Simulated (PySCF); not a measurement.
Gas-phase reaction: 2 AlF3.NH3 + NH2 → 2 AlH + 6 HF + 3 N

Method: PySCF energies plus ideal-gas RRHO corrections (1 bar). † marks an energy on the PBE0/def2-TZVP geometry and frequencies; other levels use their own. MP2 and CCSD(T) freeze the core. Open shells (unrestricted): NH2 (multiplicity 2), N (multiplicity 4); the rest are closed-shell singlets. Adducts (AlF3.NH3) have no counterpoise correction, and HF, PBE, BLYP, B3LYP and PBE0 lack dispersion. AlF3.NH3: computed as isolated molecules; such fragments, hydroxides, amides, oligomers or adducts are transient or little studied in the gas. MP2 isn't extrapolated to the basis-set limit. CCSD(T) isn't extrapolated to the basis-set limit.

CCSD(T)/def2-SVP† gives ΔH°(298 K) = 2766 kJ.

### Question
What do PBE/def2-TZVP†, PBE0/def2-TZVP, MP2/def2-SVP† give?

### Answer
PBE/def2-TZVP†: 2996 kJ; PBE0/def2-TZVP: 2942 kJ; MP2/def2-SVP†: 2889 kJ. For scale, ΔH°(298 K) is 2766 kJ at this level, 2958 kJ at ωB97M-V/def2-TZVP†, and runs from 2232 to 3326 kJ over the 19 levels computed.
